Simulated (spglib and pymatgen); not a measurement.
# SrSmNiO4: one structure

Space group I4mm (No. 107); a = b = 3.812 Å, c = 12.308 Å, α = β = γ = 90.00°

| atom | site | symmetry | x | y | z |
|---|---|---|---|---|---|
| Sr | 2a | 4mm | 0.0000 | 0.0000 | 0.6419 |
| Sm | 2a | 4mm | 0.0000 | 0.0000 | 0.3625 |
| Ni | 2a | 4mm | 0.0000 | 0.0000 | 0.0031 |
| O | 2a | 4mm | 0.0000 | 0.0000 | 0.8373 |
| O | 2a | 4mm | 0.0000 | 0.0000 | 0.1749 |
| O | 4b | 2mm. | 0.0000 | 0.5000 | 0.4901 |

Task: List the strongest reflections for Co Kα radiation (λ = 1.79026 Å).

Result: Simulated powder pattern, Co Kα, λ = 1.79026 Å (kinematic, ideal powder, no thermal factors, no anomalous dispersion; the 30 strongest lines at most, above 1 %, up to 2θ = 90°):

```
2θ (°)  d (Å)  I/Imax (%)    hkl
------  -----  ----------  -----
16.73   6.154          17  (002)
28.46   3.641          24  (101)
33.83   3.077          11  (004)
37.39   2.792         100  (103)
38.80   2.695          72  (110)
42.52   2.469         4.7  (112)
51.30   2.068          20  (105)
51.75   2.051          11  (006)
52.40   2.027          28  (114)
56.03   1.906          36  (200)
58.90   1.820         2.6  (202)
64.03   1.688         5.9  (211)
66.51   1.632          14  (116)
67.08   1.620         6.8  (204)
68.20   1.597         8.0  (107)
69.31   1.574          36  (213)
71.16   1.538         4.3  (008)
79.40   1.401          11  (215)
79.75   1.396          12  (206)
83.25   1.348          11  (220)
84.13   1.336         7.6  (118)
```

Coordinates from mp-1217760 of the Materials Project (computed, not measured). Analysis: spglib and pymatgen, 0.01 Å.
